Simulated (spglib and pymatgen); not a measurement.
Simulated powder pattern, Cu Kα1, λ = 1.54056 Å (kinematic, ideal powder, no thermal factors, no anomalous dispersion; the 14 strongest lines at most, above 1 %, up to 2θ = 90°):

```json
[
 {"2θ (°)": "27.41", "I/Imax (%)": "100"},
 {"2θ (°)": "39.15", "I/Imax (%)": "76"},
 {"2θ (°)": "48.45", "I/Imax (%)": "57"},
 {"2θ (°)": "56.56", "I/Imax (%)": "26"},
 {"2θ (°)": "63.97", "I/Imax (%)": "31"},
 {"2θ (°)": "70.93", "I/Imax (%)": "22"},
 {"2θ (°)": "84.13", "I/Imax (%)": "15"}
]
```

### Question
Which structure gives this pattern?
A) Mn3Ge, P6₃/mmc (No. 194), a = b = 5.1778 Å, c = 4.1784 Å, α = β = 90.00°, γ = 120.00°
B) MnO2, P2/m (No. 10), a = 9.2825 Å, b = 2.8559 Å, c = 9.3744 Å, α = γ = 90.00°, β = 91.87°
C) MnBe3, Pm-3m (No. 221), a = b = c = 3.2517 Å, α = β = γ = 90.00°
D) Hf2Be17, R-3m, hexagonal axes (No. 166), a = b = 7.4742 Å, c = 10.8951 Å, α = β = 90.00°, γ = 120.00°

### Answer
C, MnBe3, Pm-3m (No. 221), a = b = c = 3.2517 Å, α = β = γ = 90.00°

Other candidates: MnO2, DFT-relaxed, Materials Project mp-796336; Hf2Be17, DFT-relaxed, Materials Project mp-1105643; Mn3Ge, DFT-relaxed, Materials Project mp-1078873.

Coordinates from mp-973292 of the Materials Project (computed, not measured). (spglib and pymatgen; tolerance 0.01 Å.)
